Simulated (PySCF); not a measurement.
Gas-phase reaction: 2 AlHCl₂ + NH₂ → AlCl₃.NH₃ + Al + HCl

Energies from PySCF, thermal terms from the rigid-rotor harmonic-oscillator model, ideal gas at 1 bar. † marks an energy on the PBE0/def2-TZVP geometry and frequencies; other levels use their own. 6-31G* has spherical d functions here. Open shells (unrestricted): NH₂ (multiplicity 2), Al (multiplicity 2); the rest are closed-shell singlets. Spin-orbit splitting is ignored; it lowers the true energy and changes the entropy of Al. B3LYP is the form with VWN-RPA correlation. Adducts (AlCl₃.NH₃) have no counterpoise correction, and HF, PBE, BLYP, B3LYP and PBE0 lack dispersion. AlHCl₂: computed as isolated molecules; such fragments, hydroxides, amides, oligomers or adducts are transient or little studied in the gas.

ωB97X-V/def2-TZVP† gives ΔH°(298 K) = 2 kJ.

What do B3LYP/def2-TZVP†, B3LYP/6-31G*, ωB97M-V/def2-TZVP† give?

B3LYP/def2-TZVP†: 8 kJ; B3LYP/6-31G*: -7 kJ; ωB97M-V/def2-TZVP†: -8 kJ. For scale, ΔH°(298 K) is 2 kJ at this level, -8 kJ at ωB97M-V/def2-TZVP†, and runs from -61 to 310 kJ over the 19 levels computed.
